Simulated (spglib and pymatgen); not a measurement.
Data:

```xyz
6
Lattice="5.0102 0.0000 0.0000 -2.5051 4.3390 0.0000 0.0000 0.0000 4.0475" Properties=species:S:1:pos:R:3 pbc="T T T"
La     0.0000     0.0000     0.0000
Cu     2.5051     0.0000     2.0238
Cu     1.2525     2.1695     2.0238
Cu    -1.2525     2.1695     2.0238
Ni     0.0000     2.8926     0.0000
Ni     2.5051     1.4463     0.0000
```

### Question
What is the symmetry of this crystal? Give space group, standard cell and sites.

### Answer
Hexagonal, point group 6/mmm, Pearson symbol hP6; the primitive cell holds 6 atoms. Sites, in one of the equivalent choices of origin:

Space group P6/mmm (No. 191); a = 5.010 Å, b = 5.010 Å, c = 4.048 Å, α = 90.00°, β = 90.00°, γ = 120.00°

```json
[
 {"atom": "La", "site": "1a", "symmetry": "6/mmm", "x": "0.0000", "y": "0.0000", "z": "0.0000"},
 {"atom": "Cu", "site": "3g", "symmetry": "mmm", "x": "0.5000", "y": "0.5000", "z": "0.5000"},
 {"atom": "Ni", "site": "2c", "symmetry": "-6m2", "x": "0.3333", "y": "0.6667", "z": "0.0000"}
]
```

Coordinates from mp-1222942 of the Materials Project (computed, not measured). By spglib and pymatgen, symprec 0.01 Å.
